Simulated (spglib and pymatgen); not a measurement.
LaSi₃Rh in I4mm

Space group I4mm (No. 107); a = 4.270 Å, b = 4.270 Å, c = 9.869 Å, α = 90.00°, β = 90.00°, γ = 90.00°

| atom | site | symmetry | x | y | z |
|---|---|---|---|---|---|
| La | 2a | 4mm | 0.0000 | 0.0000 | 0.9995 |
| Si | 2a | 4mm | 0.0000 | 0.0000 | 0.4119 |
| Si | 4b | 2mm. | 0.0000 | 0.5000 | 0.2620 |
| Rh | 2a | 4mm | 0.0000 | 0.0000 | 0.6545 |

**Question.** List all atoms of the conventional cell.

**Answer.** 10 atoms, in fractional coordinates:

```tsv
atom	x	y	z
La	0.0000	0.0000	0.9995
La	0.5000	0.5000	0.4995
Si	0.0000	0.0000	0.4119
Si	0.5000	0.5000	0.9119
Si	0.0000	0.5000	0.2620
Si	0.0000	0.5000	0.7620
Si	0.5000	0.0000	0.2620
Si	0.5000	0.0000	0.7620
Rh	0.0000	0.0000	0.6545
Rh	0.5000	0.5000	0.1545
```

The structure is the DFT-relaxed one (GGA, GGA+U or r2SCAN) of Materials Project entry mp-1070124. By spglib and pymatgen, symprec 0.01 Å.
